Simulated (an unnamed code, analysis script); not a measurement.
# NaNiO2: spin spirals and exchange, part 2 of 2

Wanted: E(q) and the moments of NaNiO2 along a path through the zone.

unnamed code; PBEsol with U = 6 eV on Ni d (ortho-atomic projectors), PAW set soft_1 (files made for PBE).

So far. Step 3 (Denser mesh): The run ends ferromagnetic, with a net moment of 1 μB a cell, against 1 μB on the first mesh. Step 4 (q = (0, 0, 0)): The largest moment is 1.13 μB, against 1.13 μB in the collinear run.

## Step 5: q = (-0.667, -0.333, 0)

Level of this step: unnamed-code DFT, spin spiral by the generalised Bloch theorem, no spin-orbit coupling; PBEsol+U, PAW set soft_1; PAW set soft_1 (unnamed code).

Only q changes. The cell stays that of the crystal, since the generalised Bloch theorem carries the rotation from cell to cell.

The input, input.yaml:

```yaml
crystal:
  lattice:
    - [2.665, -1.43, 0.0]
    - [2.665, 1.43, 0.0]
    - [-1.9576592612, 0.0, 5.2359975379]
  atoms:
    - { symbol: Na, position: [0.5, 0.5, 0.5] }
    - { symbol: Ni, position: [0.0, 0.0, 0.0], spin: 1.13, spin_axis: [1.0, 0.0, 0.0] }
    - { symbol: O, position: [0.278, 0.278, 0.795] }
    - { symbol: O, position: [0.722, 0.722, 0.205] }
kpoints:
  mp_grid: { grid: [12, 12, 8] }
hamiltonian:
  xc: pbesol
  hubbard:
    projectors: ortho-atomic
    sites: [{ species: Ni, l: d, u_eff: 6.0 }]
  pseudopotentials: { kind: paw, paw: { folder: soft_1 }, xc_functional: pbe }
scf:
  occupations: { method: fermi_dirac, width: 0.05 }
  max_iter: 120
  convergence: { dr2_threshold: 1.0e-08 }
basis:
  ecutwfc: 420.0
magnetization:
  noncollinear: true
  spin_spiral: { q: [-0.66666667, -0.33333333, 0.0] }
checkpoint:
  read: start
```

Run with:

```
$ dft run input.yaml --threads 2 --pin off --max-ram 5632MiB --backend cpu --events-out ev --progress --plain --runs-dir out
```

Numbers of over 12 decimals in the logs are rounded to 6 here.

The program printed:

```text
[...]
Crystal: 4 atoms, lattice volume = 39.908 Å³
Basis set: ecut = 420 eV, 775 PW (Γ)
Bands: 48, of which v1, the nominal top of the filled ones, is band 39 counted from 1 (38 counted from 0)
Symmetry: 1 space group operations
k-points: 1152
[...]
SCF iter  14: F=-8399.731569 eV  HF=-8399.731569 eV  |F-HF|=1.36e-9  |Δ(HF+E_count)|=   1.31e-9  Δρ=2.98e-6  dr2=2.83e-9  dr2_m=4.25e-10  ethr=2.56e-11  |M|=9.74e-1 ∫|m|=1.52e0 μB  |m|>n=0.0e0 m-floor=0.0e0 τ_xc=3.7e-3 mc-row=0.0e0  ⟨swp⟩=2.0  Hψ=186241  notcnv=0
SCF 1 converged in 14 iterations: F = -8399.731569 eV  dr2 = 2.83e-9
[...]
SCF converged after 14 iterations
Magnetization: |M| = 0.9736 μB,  M = (+0.9736, -0.0000, -0.0000) μB
Absolute magnetization: 1.5157 μB (∫|m|, with the PAW one-centre terms)
  site 0: m = (-0.0026, +0.0000, -0.0000) μB, |m| = 0.0026 μB  (R = 0.95 Å)
  site 1: m = (+1.0857, -0.0000, -0.0000) μB, |m| = 1.0857 μB  (R = 0.81 Å)
  site 2: m = (-0.0248, +0.1397, -0.0000) μB, |m| = 0.1418 μB  (R = 0.81 Å)
  site 3: m = (-0.0248, -0.1397, -0.0000) μB, |m| = 0.1418 μB  (R = 0.81 Å)
Free energy (F): -8399.731569 eV
[...]
Internal energy: -8399.730853 eV  (E = F + TS)
E sigma→0 (E₀):  -8399.731211 eV
Entropy (-TS):   -0.000716 eV (-0.179 meV/atom)
Fermi energy:    8.608927 eV
[...]
```

Elapsed: 11 min, on 2 threads of Arm Neoverse V1, shared host; peak memory 4.7 GiB.

The energy of the cell lies 11.7 meV above that at q = 0, and the largest moment is 1.09 μB against 1.13 μB.

## Step 6: q = (-0.5, -0.5, 0)

input.yaml: that of step 5 with these lines changed.

```diff
@@ -26,3 +26,3 @@
   noncollinear: true
-  spin_spiral: { q: [-0.66666667, -0.33333333, 0.0] }
+  spin_spiral: { q: [-0.5, -0.5, 0.0] }
 checkpoint:
```

The program printed:

```text
[...]
Crystal: 4 atoms, lattice volume = 39.908 Å³
Basis set: ecut = 420 eV, 775 PW (Γ)
Bands: 48, of which v1, the nominal top of the filled ones, is band 39 counted from 1 (38 counted from 0)
Symmetry: 1 space group operations
k-points: 1152
[...]
site 1: m = (+1.1285, +0.0000, -0.0000) μB, |m| = 1.1285 μB  (R = 0.81 Å)
  site 2: m = (-0.0336, +0.1888, +0.0000) μB, |m| = 0.1917 μB  (R = 0.81 Å)
  site 3: m = (-0.0336, -0.1888, -0.0000) μB, |m| = 0.1917 μB  (R = 0.81 Å)
Free energy (F): -8399.744638 eV
[...]
Internal energy: -8399.743134 eV  (E = F + TS)
E sigma→0 (E₀):  -8399.743886 eV
Entropy (-TS):   -0.001503 eV (-0.376 meV/atom)
Fermi energy:    8.635841 eV
[...]
[key lines of the parts left out:]
SCF converged after 17 iterations
Magnetization: |M| = 1.0264 μB,  M = (+1.0264, +0.0000, -0.0000) μB
```

Wall time 13 min (2 threads); peak memory 4.7 GiB.

The energy of the cell lies 1.37 meV below that at q = 0, and the largest moment is 1.13 μB against 1.13 μB.

## Step 7: q = (-0.333, 0.333, 0)

input.yaml: that of step 6 with these lines changed.

```diff
@@ -26,3 +26,3 @@
   noncollinear: true
-  spin_spiral: { q: [-0.5, -0.5, 0.0] }
+  spin_spiral: { q: [-0.33333333, 0.33333333, 0.0] }
 checkpoint:
```

The program printed:

```text
[...]
Crystal: 4 atoms, lattice volume = 39.908 Å³
Basis set: ecut = 420 eV, 775 PW (Γ)
Bands: 48, of which v1, the nominal top of the filled ones, is band 39 counted from 1 (38 counted from 0)
Symmetry: 1 space group operations
k-points: 1152
[...]
site 1: m = (+1.0857, -0.0000, +0.0000) μB, |m| = 1.0857 μB  (R = 0.81 Å)
  site 2: m = (+0.1419, -0.0000, -0.0000) μB, |m| = 0.1419 μB  (R = 0.81 Å)
  site 3: m = (+0.1419, -0.0000, -0.0000) μB, |m| = 0.1419 μB  (R = 0.81 Å)
Free energy (F): -8399.731569 eV
[...]
Internal energy: -8399.730852 eV  (E = F + TS)
E sigma→0 (E₀):  -8399.731210 eV
Entropy (-TS):   -0.000716 eV (-0.179 meV/atom)
Fermi energy:    8.608927 eV
[...]
[key lines of the parts left out:]
SCF converged after 14 iterations
Magnetization: |M| = 1.3431 μB,  M = (+1.3431, -0.0000, +0.0000) μB
```

Run time: 9.8 min. Hardware: 2 threads; peak memory 4.7 GiB; 20 min of CPU time.

The energy of the cell lies 11.7 meV above that at q = 0, and the largest moment is 1.09 μB against 1.13 μB.

## Step 8: q = (0, 0, 0.5)

input.yaml: that of step 7 with these lines changed.

```diff
@@ -26,3 +26,3 @@
   noncollinear: true
-  spin_spiral: { q: [-0.33333333, 0.33333333, 0.0] }
+  spin_spiral: { q: [0.0, 0.0, 0.5] }
 checkpoint:
```

The program printed:

```text
[...]
Crystal: 4 atoms, lattice volume = 39.908 Å³
Basis set: ecut = 420 eV, 775 PW (Γ)
Bands: 48, of which v1, the nominal top of the filled ones, is band 39 counted from 1 (38 counted from 0)
Symmetry: 1 space group operations
k-points: 1152
[...]
site 1: m = (+1.1223, -0.0000, -0.0000) μB, |m| = 1.1223 μB  (R = 0.81 Å)
  site 2: m = (-0.0620, -0.0466, -0.0000) μB, |m| = 0.0776 μB  (R = 0.81 Å)
  site 3: m = (-0.0620, +0.0466, +0.0000) μB, |m| = 0.0776 μB  (R = 0.81 Å)
Free energy (F): -8399.740363 eV
[...]
Internal energy: -8399.737038 eV  (E = F + TS)
E sigma→0 (E₀):  -8399.738700 eV
Entropy (-TS):   -0.003324 eV (-0.831 meV/atom)
Fermi energy:    8.725768 eV
[...]
[key lines of the parts left out:]
SCF converged after 9 iterations
Magnetization: |M| = 1.0208 μB,  M = (+1.0208, -0.0000, -0.0000) μB
```

Run time: 7.5 min. Hardware: 2 threads; peak memory 4.5 GiB; 15 min of CPU time.

The energy of the cell lies 2.91 meV above that at q = 0, and the largest moment is 1.12 μB against 1.13 μB.

The other 5 runs of this kind were made alike; their results stand in the table below.

## Step 9: Analysis

| q (reciprocal lattice) | path length (1/Å) | E(q) − E(0) (meV a magnetic atom) | \|m\| Ni no. 2 (μB) |
| --- | --- | --- | --- |
| (0, 0, 0) | 0.000 | 0.00 | 1.13 |
| (-0.167, 0.167, 0) | 0.732 | 15.14 | 1.08 |
| (-0.333, 0.333, 0) | 1.465 | 11.70 | 1.09 |
| (-0.5, 0.167, 0) | 1.884 | 10.33 | 1.09 |
| (-0.5, -0.167, 0) | 2.728 | 10.33 | 1.09 |
| (-0.667, -0.333, 0) | 3.148 | 11.70 | 1.09 |
| (-0.5, -0.5, 0) | 3.880 | -1.37 | 1.13 |
| (-0.333, -0.333, 0) | 4.299 | 4.37 | 1.11 |
| (-0.167, -0.167, 0) | 4.719 | 6.31 | 1.11 |
| (0, 0, 0) | 5.138 | 0.00 | 1.13 |
| (0, 0, 0.5) | 5.738 | 2.91 | 1.12 |

## Step 10: What came out

| Quantity | Value |
| --- | --- |
| lowest point of the path | q = (-0.5, -0.5, 0), -1.37 meV a magnetic atom from q = 0 |
| highest point | 15.1 meV a magnetic atom |

**Reading.** The lowest point, q = (-0.5, -0.5, 0), gains only 1.4 meV a magnetic atom, so little that mesh and basis steps could decide it. The moments change by at most 5 % from their size at q = 0, so they are nearly rigid. Computed site moments are spin alone, inside a sphere; measured ones hold the orbital part and are lowered by fluctuations. Where the measured value is a saturation moment an atom, the cell's net moment is the closer match: 1 μB a magnetic atom. No spin model is given, since the independent points are too few for the number of shells that the script fitted. The 10 spiral runs took 1.7 h of wall time, added up. The state has partly filled levels, and there a U can create or enlarge moments. The mesh is modest for this system and can leave errors of some meV.

Computed beside measured:

```
        quantity  measured  PBEsol with U = 6 eV on Ni d (ortho-atomic projectors), PAW set soft_1 (files made for PBE)
moment (Ni) (μB)         1                                                                               1.13 (+13.2 %)
```

Measured values from arxiv:cond-mat/0409727 (2004).

**Verdict.** The moment is off by +13.2 %. No cell relaxation is part of this session.

[Logs and program files are shortened in this print: banners, set-up blocks, solver, clock and traceback lines can be left out without a mark of their own.]

[Logs are printed without paths, hosts, clocks, repeated set-up lines and the standing remarks that a program may print on its own settings, such as how far it seeks lower states.]

[Hosts, paths, dates, database ids (printed as entryN), source tags and the programs' standing remarks are cut or masked in the printed files.]
